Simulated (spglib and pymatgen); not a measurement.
RbNaLi6(SiO4)2: monoclinic, a = 15.8739 Å, b = 6.3628 Å, c = 7.8866 Å, α = 90.00°, β = 90.57°, γ = 90.00°.

Give the spacings of the planes (023) and (-1 2 2) and the angle between them.

d(023) = 2.026 Å, d(-1 2 2) = 2.449 Å, angle between normals 14.6°; both lie in the zone [-2 -3 2].

Compute d for (3 -1 -2) and (1 2 -2) and their interplanar angle.

d(3 -1 -2) = 2.842 Å, d(1 2 -2) = 2.449 Å, angle between normals 79.5°; both lie in the zone [647].

Compute d for (1 -2 1) and (231) and their interplanar angle.

d(1 -2 1) = 2.899 Å, d(231) = 1.982 Å, angle between normals 135.4°; both lie in the zone [-5 1 7].

Structure: Materials Project mp-560653, relaxed with DFT. (spglib and pymatgen; tolerance 0.01 Å.)
